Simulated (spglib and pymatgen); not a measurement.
```cif
data_Dy4Pd8Si4
_chemical_formula_sum 'Dy4 Si4 Pd8'
_space_group_name_H-M_alt 'Pnma'
_space_group_IT_number 62
_space_group_name_Hall '-P 2ac 2n'
_cell_length_a 7.31015
_cell_length_b 6.93007
_cell_length_c 5.51531
_cell_angle_alpha 90.000
_cell_angle_beta 90.000
_cell_angle_gamma 90.000
loop_
_space_group_symop_operation_xyz
  'x, y, z'
  '-x, -y, -z'
  '-x+1/2, -y, z+1/2'
  'x+1/2, y, -z+1/2'
  'x+1/2, -y+1/2, -z+1/2'
  '-x+1/2, y+1/2, z+1/2'
  '-x, y+1/2, -z'
  'x, -y+1/2, z'
loop_
_atom_site_label
_atom_site_type_symbol
_atom_site_symmetry_multiplicity
_atom_site_Wyckoff_symbol
_atom_site_fract_x
_atom_site_fract_y
_atom_site_fract_z
_atom_site_occupancy
Dy1 Dy 4 c 0.02892 0.25000 0.64329 1
Si1 Si 4 c 0.37700 0.25000 0.35664 1
Pd1 Pd 8 d 0.17726 0.05185 0.09308 1
```

Task: Decompose the zone-centre vibrations into irreducible representations and say which are IR or Raman active.

Result: Point group mmm, 16 atoms in the primitive cell, 48 modes. Γ = 7Ag + 5B1g + 7B2g + 5B3g + 5Au + 7B1u + 5B2u + 7B3u. Acoustic: B1u + B2u + B3u. IR active: 6B1u + 4B2u + 6B3u. Raman active: 7Ag + 5B1g + 7B2g + 5B3g. Silent: 5Au. (Labels as in phonopy's character tables, standard setting.)

Coordinates from mp-1105784 of the Materials Project (computed, not measured). By spglib and pymatgen, symprec 0.01 Å.
